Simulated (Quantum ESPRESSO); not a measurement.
Cs$_{2}$RbAlBr$_{6}$, space group Fm-3m (No. 225):

```
AlCs2RbBr6
1.0
    0.00000     5.81807     5.81807
    5.81807     0.00000     5.81807
    5.81807     5.81807     0.00000
Cs Rb Al Br
2 1 1 6
Cartesian
  8.72710   8.72710   8.72710
  2.90904   2.90904   2.90904
  5.81807   5.81807   5.81807
  0.00000   0.00000   0.00000
  2.53167   5.81807   5.81807
  9.10447   5.81807   5.81807
  5.81807   2.53167   5.81807
  5.81807   9.10447   5.81807
  5.81807   5.81807   2.53167
  5.81807   5.81807   9.10447
```
The geometry is a computed Materials Project entry, not a measured one. It is Cs2RbAlBr6 in Fm-3m; whether this form has been observed was not checked. Stability against distortions was not tested.

```csv
site,Wyckoff letter,site symmetry
Cs,c,-43m
Rb,b,m-3m
Al,a,m-3m
Br,e,4mm
```

Cores are frozen. Against all-electron runs on small test molecules, this scheme's |Vzz| missed by −5 % on Br.

### Question
Where does symmetry force the field gradient to vanish or to be axial, and what does a PBE PAW density (pw.x of a modified build of Quantum ESPRESSO, JTH datasets) with the all-electron reconstruction of Petrilli and co-workers give?

### Answer
```json
[
 {"site": "Cs", "by symmetry": "vanishes (cubic site)", "Vzz (a.u.)": "0", "η_Q": "–"},
 {"site": "Rb", "by symmetry": "vanishes (cubic site)", "Vzz (a.u.)": "0", "η_Q": "–"},
 {"site": "Al", "by symmetry": "vanishes (cubic site)", "Vzz (a.u.)": "0", "η_Q": "–"},
 {"site": "Br", "by symmetry": "axial, η = 0 (an axis of order 3 or more)", "Vzz (a.u.)": "2.469", "η_Q": "0.00"}
]
```
